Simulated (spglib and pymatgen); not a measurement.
Space group C2/m (No. 12); a = 17.9034 Å, b = 4.1572 Å, c = 10.4012 Å, α = γ = 90.00°, β = 113.01°

```
atom  site  symmetry       x       y       z
----  ----  --------  ------  ------  ------
Cs      2a       2/m  0.0000  0.0000  0.0000
Sc      4i         m  0.2883  0.0000  0.3617
Sc      2c       2/m  0.5000  0.5000  0.5000
Cu      4i         m  0.2771  0.0000  0.0821
Te      4i         m  0.4285  0.0000  0.2902
Te      4i         m  0.1402  0.0000  0.4209
Te      4i         m  0.2027  0.5000  0.1458
```

Generate every atomic position in the conventional cell.

24 atoms, in fractional coordinates:

```json
[
 {"atom": "Cs", "x": "0.0000", "y": "0.0000", "z": "0.0000"},
 {"atom": "Cs", "x": "0.5000", "y": "0.5000", "z": "0.0000"},
 {"atom": "Sc", "x": "0.2117", "y": "0.5000", "z": "0.6383"},
 {"atom": "Sc", "x": "0.2883", "y": "0.0000", "z": "0.3617"},
 {"atom": "Sc", "x": "0.7117", "y": "0.0000", "z": "0.6383"},
 {"atom": "Sc", "x": "0.7883", "y": "0.5000", "z": "0.3617"},
 {"atom": "Sc", "x": "0.0000", "y": "0.0000", "z": "0.5000"},
 {"atom": "Sc", "x": "0.5000", "y": "0.5000", "z": "0.5000"},
 {"atom": "Cu", "x": "0.2229", "y": "0.5000", "z": "0.9179"},
 {"atom": "Cu", "x": "0.2771", "y": "0.0000", "z": "0.0821"},
 {"atom": "Cu", "x": "0.7229", "y": "0.0000", "z": "0.9179"},
 {"atom": "Cu", "x": "0.7771", "y": "0.5000", "z": "0.0821"},
 {"atom": "Te", "x": "0.0715", "y": "0.5000", "z": "0.7098"},
 {"atom": "Te", "x": "0.4285", "y": "0.0000", "z": "0.2902"},
 {"atom": "Te", "x": "0.5715", "y": "0.0000", "z": "0.7098"},
 {"atom": "Te", "x": "0.9285", "y": "0.5000", "z": "0.2902"},
 {"atom": "Te", "x": "0.1402", "y": "0.0000", "z": "0.4209"},
 {"atom": "Te", "x": "0.3598", "y": "0.5000", "z": "0.5791"},
 {"atom": "Te", "x": "0.6402", "y": "0.5000", "z": "0.4209"},
 {"atom": "Te", "x": "0.8598", "y": "0.0000", "z": "0.5791"},
 {"atom": "Te", "x": "0.2027", "y": "0.5000", "z": "0.1458"},
 {"atom": "Te", "x": "0.2973", "y": "0.0000", "z": "0.8542"},
 {"atom": "Te", "x": "0.7027", "y": "0.0000", "z": "0.1458"},
 {"atom": "Te", "x": "0.7973", "y": "0.5000", "z": "0.8542"}
]
```

Coordinates from mp-607477 of the Materials Project (computed, not measured). Analysis: spglib and pymatgen, 0.01 Å.
